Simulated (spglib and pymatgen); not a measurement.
## Hf$_{5}$MnSb$_{2}$ in I4/mcm

Space group I4/mcm (No. 140); a = b = 10.9409 Å, c = 5.5105 Å, α = β = γ = 90.00°

```tsv
atom	site	symmetry	x	y	z
Hf	16k	m..	0.2049	0.0731	0.0000
Hf	4b	-42m	0.0000	0.5000	0.2500
Mn	4a	422	0.0000	0.0000	0.2500
Sb	8h	m.2m	0.1634	0.3366	0.0000
```

Problem. List all atoms of the conventional cell.

Solution. 32 atoms, in fractional coordinates:

| atom | x | y | z |
|---|---|---|---|
| Hf | 0.0731 | 0.2049 | 0.5000 |
| Hf | 0.0731 | 0.7951 | 0.0000 |
| Hf | 0.2049 | 0.0731 | 0.0000 |
| Hf | 0.2049 | 0.9269 | 0.5000 |
| Hf | 0.2951 | 0.4269 | 0.5000 |
| Hf | 0.2951 | 0.5731 | 0.0000 |
| Hf | 0.4269 | 0.2951 | 0.0000 |
| Hf | 0.4269 | 0.7049 | 0.5000 |
| Hf | 0.5731 | 0.2951 | 0.5000 |
| Hf | 0.5731 | 0.7049 | 0.0000 |
| Hf | 0.7049 | 0.4269 | 0.0000 |
| Hf | 0.7049 | 0.5731 | 0.5000 |
| Hf | 0.7951 | 0.0731 | 0.5000 |
| Hf | 0.7951 | 0.9269 | 0.0000 |
| Hf | 0.9269 | 0.2049 | 0.0000 |
| Hf | 0.9269 | 0.7951 | 0.5000 |
| Hf | 0.0000 | 0.5000 | 0.2500 |
| Hf | 0.0000 | 0.5000 | 0.7500 |
| Hf | 0.5000 | 0.0000 | 0.2500 |
| Hf | 0.5000 | 0.0000 | 0.7500 |
| Mn | 0.0000 | 0.0000 | 0.2500 |
| Mn | 0.0000 | 0.0000 | 0.7500 |
| Mn | 0.5000 | 0.5000 | 0.2500 |
| Mn | 0.5000 | 0.5000 | 0.7500 |
| Sb | 0.1634 | 0.3366 | 0.0000 |
| Sb | 0.1634 | 0.6634 | 0.5000 |
| Sb | 0.3366 | 0.1634 | 0.5000 |
| Sb | 0.3366 | 0.8366 | 0.0000 |
| Sb | 0.6634 | 0.1634 | 0.0000 |
| Sb | 0.6634 | 0.8366 | 0.5000 |
| Sb | 0.8366 | 0.3366 | 0.5000 |
| Sb | 0.8366 | 0.6634 | 0.0000 |

Coordinates from mp-1212462 of the Materials Project (computed, not measured). Analysis: spglib and pymatgen, 0.01 Å.
